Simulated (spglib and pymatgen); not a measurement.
```cif
data_Ba6Fe6O18
_chemical_formula_sum 'Ba6 Fe6 O18'
_space_group_name_H-M_alt 'P 1'
_space_group_IT_number 1
_cell_length_a 5.64448
_cell_length_b 5.64448
_cell_length_c 13.69047
_cell_angle_alpha 90.000
_cell_angle_beta 90.000
_cell_angle_gamma 120.000
loop_
_space_group_symop_operation_xyz
  'x, y, z'
loop_
_atom_site_label
_atom_site_type_symbol
_atom_site_fract_x
_atom_site_fract_y
_atom_site_fract_z
_atom_site_occupancy
Ba1 Ba 0.00000 0.00000 0.75000 1
Ba2 Ba 0.00000 0.00000 0.25000 1
Ba3 Ba 0.66667 0.33333 0.90947 1
Ba4 Ba 0.33333 0.66667 0.09053 1
Ba5 Ba 0.33333 0.66667 0.40947 1
Ba6 Ba 0.66667 0.33333 0.59053 1
Fe1 Fe 0.00000 0.00000 0.00000 1
Fe2 Fe 0.00000 0.00000 0.50000 1
Fe3 Fe 0.66667 0.33333 0.15585 1
Fe4 Fe 0.33333 0.66667 0.84415 1
Fe5 Fe 0.33333 0.66667 0.65585 1
Fe6 Fe 0.66667 0.33333 0.34415 1
O1 O 0.47775 0.95549 0.75000 1
O2 O 0.52225 0.04451 0.25000 1
O3 O 0.52225 0.47775 0.25000 1
O4 O 0.47775 0.52225 0.75000 1
O5 O 0.04451 0.52225 0.75000 1
O6 O 0.95549 0.47775 0.25000 1
O7 O 0.17239 0.34477 0.91669 1
O8 O 0.82761 0.65523 0.08331 1
O9 O 0.82761 0.17239 0.41669 1
O10 O 0.17239 0.82761 0.58331 1
O11 O 0.65523 0.82761 0.91669 1
O12 O 0.34477 0.17239 0.08331 1
O13 O 0.82761 0.65523 0.41669 1
O14 O 0.17239 0.34477 0.58331 1
O15 O 0.17239 0.82761 0.91669 1
O16 O 0.82761 0.17239 0.08331 1
O17 O 0.34477 0.17239 0.41669 1
O18 O 0.65523 0.82761 0.58331 1
```

Task: Reduce this cell to its standard setting and name the space group.

Result: Hexagonal, point group 6/mmm, Pearson symbol hP30; the primitive cell holds 30 atoms. Sites, in one of the equivalent choices of origin:

Space group P6₃/mmc (No. 194); a = b = 5.644 Å, c = 13.690 Å, α = β = 90.00°, γ = 120.00°

```json
[
 {"atom": "Ba", "site": "2b", "symmetry": "-6m2", "x": "0.0000", "y": "0.0000", "z": "0.2500"},
 {"atom": "Ba", "site": "4f", "symmetry": "3m.", "x": "0.3333", "y": "0.6667", "z": "0.0905"},
 {"atom": "Fe", "site": "2a", "symmetry": "-3m.", "x": "0.0000", "y": "0.0000", "z": "0.0000"},
 {"atom": "Fe", "site": "4f", "symmetry": "3m.", "x": "0.6667", "y": "0.3333", "z": "0.1559"},
 {"atom": "O", "site": "6h", "symmetry": "mm2", "x": "0.5223", "y": "0.0445", "z": "0.2500"},
 {"atom": "O", "site": "12k", "symmetry": ".m.", "x": "0.3448", "y": "0.1724", "z": "0.0833"}
]
```

Structure: Materials Project mp-1192651, relaxed with DFT. Worked out with spglib and pymatgen to 0.01 Å.
